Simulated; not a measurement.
Input (SVWN5/def2-TZVPD):

Input for the program:
```yaml
crystal:
  periodic: [false, false, false]
  atoms:
    - {symbol: Al, position_ang: [0.08743083, 0.01634629, 0.06463959]}
    - {symbol: H, position_ang: [-0.35206385, -1.45883506, -0.37059039]}
    - {symbol: H, position_ang: [-0.78453698, 1.24633333, -0.46972425]}
basis:
  gaussian:
    orbitals: def2-TZVPD
hamiltonian:
  xc: {name: SVWN5}
total_charge: 1
```

Output:

```
Functional definition: SVWN5
integrals: 0.01 GiB planned
366 factors; their error is unknown
mean field: 0.10 GiB planned
mean field evaluation 1: about -6588.4626 eV, gradient 2.0e1 eV
mean field evaluation 2: about -6587.9722 eV, gradient 2.2e1 eV
mean field evaluation 4: about -6590.3800 eV, gradient 4.7e-1 eV
mean field evaluation 8: about -6590.3782 eV, gradient 3.2e-3 eV
mean field -6590.37815687 eV, -242.1919301463 hartree, gradient 7.6e-5 eV, S^2 0.000000; 0 other end points of the search recorded, 0 dependent functions left out
reference -6590.37818927 eV, -242.1919313371 hartree; 7, 7 occupied and 54, 54 virtual orbitals, 366 factors
Total energy: -6590.37818927 eV, -242.1919313371 hartree
```

This state (charge 1, singlet) is run at the relaxed geometry of the species with charge 0 and multiplicity 2.
